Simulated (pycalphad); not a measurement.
Computed with pycalphad from the COST 507 light-alloy database (1999), at 1 atm. These are 1990s assessments: newer ones move some temperatures and phases.

Molar enthalpy of Li-0.37Al (at.%) in equilibrium (SER reference):

```tsv
T (K)	H (kJ/mol)	phases
600	11.48	liquid
580	10.88	liquid
560	10.29	liquid
540	9.69	liquid
520	9.10	liquid
500	8.50	liquid
480	7.89	liquid
470	7.59	liquid
460	7.29	liquid
440	3.65	bcc + AL4LI9
430	3.35	bcc + AL4LI9
420	3.06	bcc + AL4LI9
400	2.50	bcc + AL4LI9
380	1.95	bcc + AL4LI9
360	1.41	bcc + AL4LI9
340	0.89	bcc + AL4LI9
320	0.38	bcc + AL4LI9
300	-0.13	bcc + AL4LI9
```

Cooling from 460 K to 440 K, across the freezing range, releases 3.6 kJ/mol, or 519 J/g. The slope is 30 J/(mol K) in the liquid and 29 J/(mol K) just below the solidus, where it includes any heat of precipitation. Liquidus 452 K, solidus 448 K. Changes were sought between steps of 10 K, so a narrower field can be missed.

Database names, with the compositions (at.%) that they take in these runs: AL4LI9: Li 69 Al 31.
